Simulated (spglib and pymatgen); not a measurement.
Data:

```
CELL_PARAMETERS angstrom
      7.67071     0.00000     0.00000
     -3.83536     6.64303     0.00000
      0.00000     0.00000     5.92564
ATOMIC_POSITIONS crystal
  Bi 0.35204 0.17602 0.72670
  Bi 0.17602 0.35204 0.22670
  Bi 0.82398 0.17602 0.72670
  Bi 0.64796 0.82398 0.22670
  Bi 0.82398 0.64796 0.72670
  Bi 0.17602 0.82398 0.22670
  Bi 0.33333 0.66667 0.72793
  Bi 0.66667 0.33333 0.22793
  O  0.53809 0.07617 0.00772
  O  0.46192 0.53809 0.50772
  O  0.92383 0.46192 0.00772
  O  0.46191 0.92383 0.50772
  O  0.53808 0.46191 0.00772
  O  0.07617 0.53808 0.50772
  O  0.74434 0.87217 0.83595
  O  0.87217 0.74434 0.33595
  O  0.12783 0.87217 0.83595
  O  0.25566 0.12783 0.33595
  O  0.12783 0.25566 0.83595
  O  0.87217 0.12783 0.33595
```

Task: Find the space group, the conventional cell and the occupied Wyckoff positions.

Result: Hexagonal, point group 6mm, Pearson symbol hP20; the primitive cell holds 20 atoms. Sites, in one of the equivalent choices of origin:

Space group P6₃mc (No. 186); a = b = 7.6707 Å, c = 5.9256 Å, α = β = 90.00°, γ = 120.00°

```tsv
atom	site	symmetry	x	y	z
Bi	6c	.m.	0.1760	0.3520	0.2267
Bi	2b	3m.	0.6667	0.3333	0.2279
O	6c	.m.	0.5381	0.0762	0.0077
O	6c	.m.	0.2557	0.1278	0.3360
```

Structure: Materials Project mp-1188316, relaxed with DFT. Worked out with spglib and pymatgen to 0.01 Å.
